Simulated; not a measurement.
The gradient vanishes at this geometry of [Al(Me)2(OH2)]+.

```xyz
12

Al     0.1016    -0.0873     0.0784
C      1.7526     0.0213    -0.8871
H      2.5249    -0.5754    -0.3952
H      2.1220     1.0498    -0.9467
H      1.6513    -0.3536    -1.9103
C     -0.8513    -0.7972     1.5809
H     -1.7029    -1.4104     1.2698
H     -1.2346    -0.0046     2.2312
H     -0.1971    -1.4294     2.1866
O     -1.1460     0.9860    -0.8823
H     -0.9501     1.4770    -1.6924
H     -2.0704     1.1239    -0.6328
```
Charge +1, spin multiplicity 1.

Minimum or saddle, according to PBE0/def2-TZVP, unrestricted as run?

Minimum. Harmonic wavenumbers (cm⁻¹): 55, 57, 158, 161, 173, 323 (the lowest ones). No other multiplicity that converged ends lower. At this point <S²> = 0.00.
